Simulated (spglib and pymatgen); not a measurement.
A powder of Nb₄FeS₈ is hexagonal.

Simulated powder pattern, Co Kα, λ = 1.79026 Å (kinematic, ideal powder, no thermal factors, no anomalous dispersion; the 18 strongest lines at most, above 1 %, up to 2θ = 90°):

```json
[
 {"2θ (°)": "17.00", "I/Imax (%)": "81"},
 {"2θ (°)": "17.67", "I/Imax (%)": "8.0"},
 {"2θ (°)": "24.61", "I/Imax (%)": "7.4"},
 {"2θ (°)": "34.38", "I/Imax (%)": "4.5"},
 {"2θ (°)": "35.78", "I/Imax (%)": "38"},
 {"2θ (°)": "36.83", "I/Imax (%)": "20"},
 {"2θ (°)": "39.86", "I/Imax (%)": "66"},
 {"2θ (°)": "44.52", "I/Imax (%)": "13"},
 {"2θ (°)": "50.46", "I/Imax (%)": "100"},
 {"2θ (°)": "52.63", "I/Imax (%)": "6.2"},
 {"2θ (°)": "64.29", "I/Imax (%)": "35"},
 {"2θ (°)": "65.28", "I/Imax (%)": "13"},
 {"2θ (°)": "67.03", "I/Imax (%)": "12"},
 {"2θ (°)": "72.47", "I/Imax (%)": "8.3"},
 {"2θ (°)": "78.37", "I/Imax (%)": "9.2"},
 {"2θ (°)": "83.54", "I/Imax (%)": "7.5"},
 {"2θ (°)": "85.96", "I/Imax (%)": "22"},
 {"2θ (°)": "87.66", "I/Imax (%)": "9.0"}
]
```

**Question.** What lattice and cell parameters give these lines?

**Answer.** Centring P, a = 6.7299 Å, b = 6.7299 Å, c = 12.1152 Å, α = 90.00°, β = 90.00°, γ = 120.00°. Lines: 17.00° (0002), 17.67° (1 0 -1 0), 24.61° (1 0 -1 2), 34.38° (0004), 35.78° (2 0 -2 0), 36.83° (2 0 -2 1), 39.86° (2 0 -2 2), 44.52° (2 0 -2 3), 50.46° (2 0 -2 4), 52.63° (0006), 64.29° (2 2 -4 0), 65.28° (2 0 -2 6), 67.03° (2 2 -4 2), 72.47° (0008), 78.37° (4 0 -4 2), 83.54° (2 0 -2 8), 85.96° (4 0 -4 4), 87.66° (2 2 -4 6). The structure behind the pattern has space group P6₃/mmc (No. 194); the lines alone need not fix it.

Structure: Materials Project mp-1193686, relaxed with DFT. By spglib and pymatgen, symprec 0.01 Å.
